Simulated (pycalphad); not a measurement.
**Freezing of Ti-Fe alloys with rising Fe**

All values are pycalphad results on the COST 507 light-alloy database (1999) (1 atm), not direct measurements. These are 1990s assessments: newer ones move some temperatures and phases. Phase fractions are per mole of atoms.

Scheil-Gulliver runs (no diffusion in the solid, steps of 4 K) beside full equilibrium.

| alloy | liquidus (K) | Scheil, half solid (K) | Scheil, 80 % solid (K) | Scheil, invariant end (K) | liquid left at that end | equilibrium solidus (K) |
|---|---|---|---|---|---|---|
| Ti-25.95Fe (wt.%) | … | … | at the invariant end | 1349 | … | 1349 |
| Ti-34.18Fe (wt.%) | 1392 | at the invariant end | at the invariant end | 1349 | 0.91 | 1349 |
| Ti-93.41Fe (wt.%) | 1692 | 1644 | 1568 | 1564 | 0.19 | 1607 |

Q: Complete the blanks.

A: 
- Ti-25.95Fe (wt.%), liquidus (K): 1456
- Ti-25.95Fe (wt.%), Scheil, half solid (K): 1365
- Ti-25.95Fe (wt.%), liquid left at that end: 0.43
